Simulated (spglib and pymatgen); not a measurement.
**Ce(CuSn)2 structure problem**

A powder of Ce(CuSn)$_{2}$ is tetragonal.

Simulated powder pattern, Fe Kα, λ = 1.93735 Å (kinematic, ideal powder, no thermal factors, no anomalous dispersion; the 18 strongest lines at most, above 1 %, up to 2θ = 90°):

```
2θ (°)  I/Imax (%)
------  ----------
21.12          2.4
31.91          5.0
35.71           13
37.33           11
40.99           62
41.86          100
43.00          3.7
51.40           66
57.09           22
60.91           23
61.78          3.3
67.74           29
69.19          3.8
75.65           22
78.02           12
83.68           20
87.54          2.5
89.85          7.5
```

Task: What lattice and cell parameters give these lines?

Result: Centring P, a = 4.468 Å, b = 4.468 Å, c = 10.572 Å, α = 90.00°, β = 90.00°, γ = 90.00°. Lines: 21.12° (002), 31.91° (003), 35.71° (110), 37.33° (111), 40.99° (103), 41.86° (112), 43.00° (004), 51.40° (200), 57.09° (114), 60.91° (105), 61.78° (203), 67.74° (213), 69.19° (204), 75.65° (220), 78.02° (116), 83.68° (215), 87.54° (311), 89.85° (303). The structure behind the pattern has space group P4/nmm, origin choice 1 (No. 129); the lines alone need not fix it.

Coordinates from mp-1080173 of the Materials Project (computed, not measured). (spglib and pymatgen; tolerance 0.01 Å.)
